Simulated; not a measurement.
# Transmission past a defect: armchair graphene nanoribbon (N = 4, H edges), Si in place of one edge or surface C, part 5 of 5

Wanted: the relaxed defect and the transmission past it, beside the channels of the perfect wire.

DFT PBE, plane waves, PAW; relaxation of a wire's period (the session's first sound run).

So far. Step 3 (The wire at its relaxed period): At the computed energy nearest the Fermi level there are 0 channels a spin; the gap is 2.46 eV. Step 4 (Relaxation of the scattering region): The largest force component on a free atom ends at 0.034 eV/Å, under the limit of 0.07. Si ends nearest to H at 1.48 Å, C at 1.73 Å and C at 1.80 Å. 6 atoms of the wire itself, hydrogen apart, moved by over 0.45 Å, up to 1.24 Å.

### 5. The open system (continued)

Level of this step: DFT PBE, plane waves, PAW; transmission of a junction in a wire.

Valence density in the ca plane at fractional y = 0.517, with atoms of C and H within 0.2 Å of it. It is the smooth field of the valence electrons, not physical close to the nuclei.

Ten even steps from '0' (0.0 e/Å³) to '9' (2.0 e/Å³), each cell a mean:
```
00000000000000000000000000000000000000000000
00000000000000000000000000000000000000000000
00000000000000000000000000000000000000000000
00000000000000000000000000000000000000000000
00000000000000000000000000000000000000000000
00001100001100001100001100001100000000000000
30015631124730016631125730014631114630025410
20015876568720015876568620014875458831026854
31014889999621015889999621015899999620015889
64347964357863347864358863358965468742136764
88889731125988889731126988899731125775567521
75468842236975468842237975569842125664456421
31125987779731126987789731126976556421123433
41125987779731126987779731136876555310001333
76678842236976678842237976678732122210001111
89998620014889999620015899998520001110001100
63347830015853347730016853357620000000000000
20013520014410013520014410013410000000000000
00000000000000000000000000000000000000000000
00000000000000000000000000000000000000000000
00000000000000000000000000000000000000000000
00000000000000000000000000000000000000000000
00000000000000000000000000000000000000000000
00000000000000000000000000000000000000000000
```
Columns run along c (16.0 Å, from fractional 0.00 to 0.53 of the cell), rows up along a (12.5 Å). Atoms in or near the plane, at fractional coordinates: C at (0.00, 0.35), C at (0.05, 0.35), C at (0.05, 0.55), H at (0.06, 0.72), H at (0.06, 0.28), C at (0.07, 0.45), C at (0.07, 0.65), C at (0.12, 0.45), C at (0.12, 0.65), H at (0.13, 0.28), H at (0.13, 0.72), C at (0.14, 0.35), C at (0.14, 0.55), C at (0.19, 0.35) and more.

The transmission at the computed energy nearest the Fermi level is 0, with 0 channels a spin open in the lead. The lead's Hamiltonian steps by 44.7 meV, which the program calls too much for a lead.

### 6. The perfect wire

This step: DFT PBE, plane waves, PAW; channels and complex bands of a perfect wire; changed: scf.max_iter = 3.

System of this step: armchair graphene nanoribbon (N = 4, H edges). The cell holds 12 atoms: 8 C and 4 H. Its edges and angles: a = 12.543 Å, b = 7.000 Å, c = 4.324 Å, α = 90.0°, β = 90.0°, γ = 90.0°. Vacuum lies along a and b. The structure's axis is c.

The input of the run on the perfect lead is made doubtful on purpose.

File input.yaml:

```yaml
crystal:
  lattice:
    - [12.543, 0.0, 0.0]
    - [0.0, 7.0, 0.0]
    - [0.0, 0.0, 4.3239214408]
  atoms:
    - { symbol: C, position: [0.354757898, 0.5, 0.008257472] }
    - { symbol: C, position: [0.548978842, 0.5, 0.999325095] }
    - { symbol: C, position: [0.354757898, 0.5, 0.325075861] }
    - { symbol: C, position: [0.548978842, 0.5, 0.334008238] }
    - { symbol: H, position: [0.721727157, 0.5, 0.389700584] }
    - { symbol: H, position: [0.27823797, 0.5, 0.44363275] }
    - { symbol: C, position: [0.450986285, 0.5, 0.499325095] }
    - { symbol: C, position: [0.645207229, 0.5, 0.508257472] }
    - { symbol: C, position: [0.450986285, 0.5, 0.834008238] }
    - { symbol: C, position: [0.645207229, 0.5, 0.825075861] }
    - { symbol: H, position: [0.27823797, 0.5, 0.889700584] }
    - { symbol: H, position: [0.721727157, 0.5, 0.94363275] }
kpoints:
  mp_grid: { grid: [1, 1, 19] }
scf:
  occupations: { method: fermi_dirac, width: 0.05 }
  max_iter: 3
hamiltonian:
  xc: pbe
output:
  transmission:
    e_range: [-1.5, 1.5]
    de: 0.05
    kmesh: [1, 1]
    reduced_basis: true
    leads: [[0, 0]]
basis:
  ecutwfc: "340 eV"
```

Launch:

```
dft run input.yaml --threads 8 --pin off --max-ram 16384MiB --backend cpu --events-out ev --progress --plain --runs-dir out
```

Numbers of over 12 decimals in the logs are rounded to 6 here.

The program printed:

```text
Warning: basis.ecutwfc = 340 eV is below the records' recommended 420 eV, and the density's cutoff is lower with it unless basis.ecutrho_ratio is high enough to keep the records' density cutoff: compare with a run at a higher cutoff
Engine: dft, aarch64-unknown-linux-gnu
Pseudopotentials: kind: paw
Pseudopotential: C, paw, valence charge 4, recommended cutoff 420 eV (normal), C.paw
Pseudopotential: H, paw, valence charge 1, recommended cutoff 420 eV (normal), H.paw
Functional definition: PBE
  parameter kappa = 0.804
  parameter beta = 0.066725
  exchange = pbe_x(kappa = kappa, mu = beta*pi^2/3)
  correlation = pbe_c(beta = beta)
Crystal: 12 atoms, lattice volume = 379.645 Å³
Basis set: ecut = 340 eV, 5417 PW (Γ)
Bands: 30, of which v1, the nominal top of the filled ones, is band 18 counted from 1 (17 counted from 0)
Symmetry: 8 space group operations
Space group: Pmma (ITA 51), of the structure as read, at distance tolerance 7.2e-5 Å
k-points: 10 of 19
Non-local potential: C, projectors of the file, l = 0: 2, l = 1: 2, l = 2: 1
Non-local potential: H, projectors of the file, l = 0: 2, l = 1: 1
PAW form: soft (Blöchl's): semilocal exchange-correlation on the pseudo side does not see the compensation charge
PAW one-centre angular grid: C, 110 points (default); XC on 64 Gauss nodes
PAW one-centre angular grid: H, 110 points (default); XC on 64 Gauss nodes
Initial density: superposition of atomic densities (neutral atoms: chi_scale 0, normalization atom), corrected by the library's trained network
Initial wavefunctions: pseudopotential atomic-orbital guess
Functional: x = pbe(κ = 0.804, μ = 0.219515), c = pbe(β = 0.066725)
SCF iter   1: F=—  HF=-2070.469774 eV  |F-HF|=—  |Δ(HF+E_count)|=         —  Δρ=2.85e-3  dr2=5.10e-2  ethr=1.77e-3  ⟨swp⟩=12.0  Hψ=3898  notcnv=0
preconditioner: auto → Resta (q_TF=auto, 1.842 Å⁻¹)  ε∞=1.7  [insulator: Δε(μ)=2.402 eV  Ē_g=13.606 eV  σ=0.050 eV  W_gap=1.00  n_scr=44 (ndim 8)  ℏωp=11.4 eV  f_vac=0.669  D(μ)=0.00/eV (n_scr^D=0)  ε∞_Penn≈1.7  vacuum switching on, ρ_ref=1.3e-2 e/Å³]
SCF iter   2: F=—  HF=-2070.462605 eV  |F-HF|=—  |Δ(HF+E_count)|=   7.17e-3  Δρ=1.65e-3  dr2=6.99e-3  ethr=1.42e-4  ⟨swp⟩=8.8  Hψ=2201  notcnv=0
SCF iter   3: F=—  HF=-2070.463772 eV  |F-HF|=—  |Δ(HF+E_count)|=   1.17e-3  Δρ=7.47e-4  dr2=1.43e-3  ethr=1.94e-5  ⟨swp⟩=8.1  Hψ=2008  notcnv=0
Error: did not converge after 3 iterations: dr2 = 1.43e-3 (threshold 1.00e-7), under the density mixer `msr1`, which `scf.mixing.algorithm: auto` chose by the deck's other keys (type `scf.mixing.algorithm: msr1` to keep it); raise `scf.max_iter`, which need not help a stalled SCF, or adjust the mixing (`scf.mixing`) or, under a smearing, its width (`scf.occupations.width`, in either direction: another width is another result); this SCF holds its density and magnetisation to the symmetry operations that it keeps, and cannot end on a state that breaks one of them: if the state sought breaks one, re-run with `crystal.symmetry.detect: [rest of the remark cut]
```

The job ended after 0.97 s (8 threads of Arm Neoverse V1, shared host; peak memory 0.69 GiB).

No converged result was reached; the numbers in the log don't describe the system.

The program's message: “Error: did not converge after 3 iterations: dr2 = 1.43e-3 (threshold 1.00e-7), under the density mixer `msr1`, which `scf.mixing.algorithm: auto` chose by the deck's other keys (type `scf.mixing.algor …”

The fault put into the input: too few SCF iterations (scf.max_iter = 3).

### 7. Summary of results

In words: Summed over the computed window, 49 % of the lead's open channels pass the defect. The undoped leads have a gap, so the conductance at their level is exponentially small; the transmission in the bands is what a gate or doping would reach. Transport is coherent and elastic here: the atoms are frozen, so scattering by vibrations plays no part. With Si in place of one edge or surface C several atoms of the wire itself moved far in the relaxation, so the changed stretch between the held leads may scatter as well as the defect. In 1 run the program finds the step of the lead's Hamiltonian too large, so longer leads may change the transmission. A cutoff under the files' recommended one was taken to save time; its effect on T(E) was not tested here.

[Logs are printed without paths, hosts, clocks, repeated set-up lines and the standing remarks that a program may print on its own settings, such as how far it seeks lower states.]

[Hosts, paths, dates, database ids (printed as entryN), source tags and the programs' standing remarks are cut or masked in the printed files.]
